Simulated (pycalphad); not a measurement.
CALPHAD calculation (pycalphad, COST 507 light-alloy database (1999)), 1 atm. The database dates from 1999; later assessments differ in places, in temperatures and in the compounds included. Kinetics are ignored, which matters at the lower temperatures.

Molar enthalpy of Al-0.29Cu-14.67Li (at.%) in equilibrium (SER reference):

```json
[
 {"T (K)": "1100", "H (kJ/mol)": "29.52", "phases": "liquid"},
 {"T (K)": "1060", "H (kJ/mol)": "28.27", "phases": "liquid"},
 {"T (K)": "1020", "H (kJ/mol)": "27.02", "phases": "liquid"},
 {"T (K)": "980", "H (kJ/mol)": "25.76", "phases": "liquid"},
 {"T (K)": "940", "H (kJ/mol)": "24.51", "phases": "liquid"},
 {"T (K)": "920", "H (kJ/mol)": "23.89", "phases": "liquid"},
 {"T (K)": "900", "H (kJ/mol)": "18.30", "phases": "liquid + fcc"},
 {"T (K)": "860", "H (kJ/mol)": "13.06", "phases": "fcc + liquid"},
 {"T (K)": "820", "H (kJ/mol)": "10.86", "phases": "fcc + ALLI + ALCULI_T2"},
 {"T (K)": "800", "H (kJ/mol)": "10.00", "phases": "fcc + ALLI + ALCULI_T2"},
 {"T (K)": "780", "H (kJ/mol)": "9.17", "phases": "fcc + ALLI + ALCULI_T2"},
 {"T (K)": "740", "H (kJ/mol)": "7.58", "phases": "fcc + ALLI + ALCULI_T2"},
 {"T (K)": "700", "H (kJ/mol)": "6.08", "phases": "fcc + ALLI + ALCULI_T2"},
 {"T (K)": "660", "H (kJ/mol)": "4.64", "phases": "fcc + ALLI + ALCULI_T2"},
 {"T (K)": "620", "H (kJ/mol)": "3.26", "phases": "fcc + ALLI + ALCULI_T2"},
 {"T (K)": "580", "H (kJ/mol)": "1.93", "phases": "fcc + ALLI + ALCULI_T2"},
 {"T (K)": "540", "H (kJ/mol)": "0.65", "phases": "fcc + ALLI + ALCULI_T2"},
 {"T (K)": "500", "H (kJ/mol)": "-0.59", "phases": "fcc + ALLI + ALCULI_T2"},
 {"T (K)": "460", "H (kJ/mol)": "-1.79", "phases": "fcc + ALLI + ALCULI_T2"},
 {"T (K)": "420", "H (kJ/mol)": "-2.95", "phases": "fcc + ALLI + ALCULI_T2"}
]
```

Cooling from 920 K to 820 K, across the freezing range, releases 13.0 kJ/mol, or 539 J/g. The slope is 31 J/(mol K) in the liquid and 43 J/(mol K) just below the solidus, where it includes any heat of precipitation. Liquidus 913 K, solidus 839 K. Changes were sought between steps of 20 K, so a narrower field can be missed.

Database names, with the compositions (at.%) that they take in these runs: ALLI: Al 53 Li 46; ALCULI_T2: Al 57 Li 32 Cu 11.
